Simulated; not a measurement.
H4Si2, SMILES `[SiH2]=[SiH2]` (charge 0, multiplicity 1).

Z-matrix (Å, degrees):
```
Si
H 1 1.4789
H 1 1.4789 2 112.47
Si 1 2.1599 2 119.18 3 -146.66
H 4 1.4789 1 119.18 2 -180.00
H 4 1.4789 5 112.47 1 -146.65
```
Charge 0, multiplicity 1.

Frozen-core energies in 6-31g from the program at a geometry from B3LYP-D3(BJ)/def2-TZVP; the HF reference has <S^2> = 0.00 (restricted, and unstable towards unrestricted orbitals) and the T1 diagnostic is 0.014.

```csv
level,energy (Ha)
HF,-580.00896
MP2,-580.12313
CCSD,-580.15992
```

Question: Estimate the energies of CCSD(T), CCSDT, CCSDT(Q) and CCSDTQ, and give each level's difference from CCSDTQ.

Answer: 
```tsv
level	energy (Ha)	difference from CCSDTQ (mHa)
MP2	-580.12313	41.38
CCSD	-580.15992	4.59
CCSD(T)	-580.16345	1.06
CCSDT	-580.16419	0.32
CCSDT(Q)	-580.16449	0.02
CCSDTQ	-580.16451	0.00
```
